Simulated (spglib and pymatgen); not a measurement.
# Yb3Pd structure problem

Space group Pnma (No. 62); a = 7.570 Å, b = 9.694 Å, c = 6.514 Å, α = 90.00°, β = 90.00°, γ = 90.00°

```json
[
 {"atom": "Yb", "site": "8d", "symmetry": "1", "x": "0.1722", "y": "0.0666", "z": "0.1634"},
 {"atom": "Yb", "site": "4c", "symmetry": ".m.", "x": "0.0401", "y": "0.2500", "z": "0.6406"},
 {"atom": "Pd", "site": "4c", "symmetry": ".m.", "x": "0.3804", "y": "0.2500", "z": "0.4512"}
]
```

### Question
Which reflections appear in the electron diffraction pattern down [011]?

### Answer
one of each Friedel pair, out to 0.54 1/Å (kinematic intensities, thin crystal, no double diffraction; above 0.5 % of the strongest):

| hkl | g (1/Å) | d (Å) | I (%) |
|---|---|---|---|
| 0 1 -1 | 0.185 | 5.407 | 2.6 |
| 1 1 -1 | 0.227 | 4.400 | 8.5 |
| 1 -1 1 | 0.227 | 4.400 | 8.5 |
| 200 | 0.264 | 3.785 | 4.1 |
| 2 1 -1 | 0.323 | 3.101 | 94 |
| 2 -1 1 | 0.323 | 3.101 | 94 |
| 0 2 -2 | 0.370 | 2.703 | 84 |
| 1 2 -2 | 0.393 | 2.546 | 82 |
| 1 -2 2 | 0.393 | 2.546 | 82 |
| 3 1 -1 | 0.437 | 2.286 | 66 |
| 3 -1 1 | 0.437 | 2.286 | 66 |
| 2 2 -2 | 0.455 | 2.200 | 12 |
| 2 -2 2 | 0.455 | 2.200 | 12 |
| 400 | 0.528 | 1.892 | 45 |
| 3 2 -2 | 0.542 | 1.845 | 7.3 |
| 3 -2 2 | 0.542 | 1.845 | 7.3 |

The structure is the DFT-relaxed one (GGA, GGA+U or r2SCAN) of Materials Project entry mp-1190258. Worked out with spglib and pymatgen to 0.01 Å.
